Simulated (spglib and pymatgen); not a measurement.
The cell below is in an arbitrary setting: basis, origin, orientation and order of atoms are not standard.

```
CELL_PARAMETERS angstrom
     -1.99854     1.99854     4.81756
      1.99854    -1.99854     4.81756
      1.99854     1.99854   -14.45270
ATOMIC_POSITIONS crystal
  La 0.70266 0.97470 0.42866
  Ni 0.45266 0.22470 0.92866
  Ni 0.95266 0.72470 0.92866
  P  0.33700 0.60904 0.42866
  P  0.06832 0.34036 0.42866
```

**Question.** What is the symmetry of this crystal? Give space group, standard cell and sites.

**Answer.** Tetragonal, point group 4/mmm, Pearson symbol tI10; the primitive cell holds 5 atoms. Sites, in one of the equivalent choices of origin:

Space group I4/mmm (No. 139); a = b = 3.997 Å, c = 9.635 Å, α = β = γ = 90.00°

| atom | site | symmetry | x | y | z |
|---|---|---|---|---|---|
| La | 2a | 4/mmm | 0.0000 | 0.0000 | 0.0000 |
| Ni | 4d | -4m2 | 0.0000 | 0.5000 | 0.2500 |
| P | 4e | 4mm | 0.0000 | 0.0000 | 0.3657 |

Structure: Materials Project mp-8250, relaxed with DFT. Analysis: spglib and pymatgen, 0.01 Å.
